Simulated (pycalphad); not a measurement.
Source of the numbers: pycalphad with the COST 507 light-alloy database (1999); pressure 1 atm. No gas phase is included, though pure Mn would boil below 2400 K. These are 1990s assessments: newer ones move some temperatures and phases. Diffusion is slow at the low end, where real alloys seldom reach equilibrium.

Molar enthalpy of Mn-1.3Cr (at.%) in equilibrium (SER reference):

```
T (K)  H (kJ/mol)  phases
-----  ----------  ------
2400       104.99  liquid
2250        97.78  liquid
2100        90.58  liquid
1950        83.38  liquid
1800        76.18  liquid
1650        68.99  liquid
1575        65.39  liquid
1500        48.81     bcc
1425        45.41     bcc
1350        38.24    β-Mn
1200        32.29    β-Mn
1050        26.62    β-Mn
900         18.74    α-Mn
750         13.44    α-Mn
600          8.49    α-Mn
```

Cooling from 1575 K to 1500 K, across the freezing range, releases 16.6 kJ/mol, or 302 J/g. The slope is 48 J/(mol K) in the liquid and 45 J/(mol K) just below the solidus, where it includes any heat of precipitation. Liquidus 1520 K, solidus 1520 K. Changes were sought between steps of 75 K, so a narrower field can be missed.
